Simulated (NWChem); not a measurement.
# C$_{4}$H$_{2}$BrFO; SMILES Fc1ccc(Br)o1

```xyz
9

F     -0.9800     3.0867     0.0000
C     -0.1509     2.0617     0.0000
C      1.2017     1.9805     0.0000
C      1.4854     0.5676     0.0000
C      0.2802    -0.0601     0.0000
Br    -0.2069    -1.8672     0.0000
O     -0.7475     0.8491     0.0000
H      1.9022     2.8014     0.0000
H      2.4563     0.0949     0.0000
```
Atoms are numbered in this order, from 1.

Program: NWChem. Geometry optimised at B3LYP/6-31G*; all other runs use it. Pople sets run with spherical d functions. This build's default masses of Se (78.918 u) and Br (79.917 u) are each other's, which moves their modes by up to 0.6 %.

| quantity | level | value |
|---|---|---|
| vertical ionisation energy, ΔSCF (eV) | PBE/def2-SVP | 8.43 |
| anisotropy (bohr³), static | PBE0/def2-SVPD | 42.9 |
| solvation free energy (kcal/mol) in water | B3LYP/6-31G*, SMD | 0.5 |
| vertical, lowest excitation, singlet (eV) | PBE0/def2-SVPD, TDA | 5.07 |
| dipole (D) | B3LYP/6-31G* | 1.70 |
| highest harmonic frequency (cm⁻¹) | B3LYP/6-31G* | 3302 |
